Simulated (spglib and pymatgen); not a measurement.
Simulated powder pattern, Co Kα, λ = 1.79026 Å (kinematic, ideal powder, no thermal factors, no anomalous dispersion; the 14 strongest lines at most, above 1 %, up to 2θ = 90°):

```csv
2θ (°),I/Imax (%)
14.76,35
27.04,26
34.57,86
37.14,32
38.90,40
41.07,40
46.54,100
46.59,54
48.43,57
48.58,46
51.54,57
55.76,34
78.72,22
85.44,34
```

Q: Pick the candidate that matches the pattern.
A. HfFeSi2, Immm (No. 71), a = 5.1036 Å, b = 7.6566 Å, c = 16.8402 Å, α = β = γ = 90.00°
B. Hf9Re4Si, P6₃/mmc (No. 194), a = b = 8.5349 Å, c = 8.6266 Å, α = β = 90.00°, γ = 120.00°
C. Hf2CuSi4, Cmcm (No. 63), a = 3.6827 Å, b = 32.5429 Å, c = 3.6643 Å, α = β = γ = 90.00°
D. Hf5Si3N, P6₃/mcm (No. 193), a = b = 7.7872 Å, c = 5.5186 Å, α = β = 90.00°, γ = 120.00°

A: A, HfFeSi2, Immm (No. 71), a = 5.1036 Å, b = 7.6566 Å, c = 16.8402 Å, α = β = γ = 90.00°

Other candidates: Hf5Si3N, DFT-relaxed, Materials Project mp-1212442; Hf2CuSi4, DFT-relaxed, Materials Project mp-1104535; Hf9Re4Si, DFT-relaxed, Materials Project mp-1193862.

Coordinates from mp-28378 of the Materials Project (computed, not measured). Worked out with spglib and pymatgen to 0.01 Å.
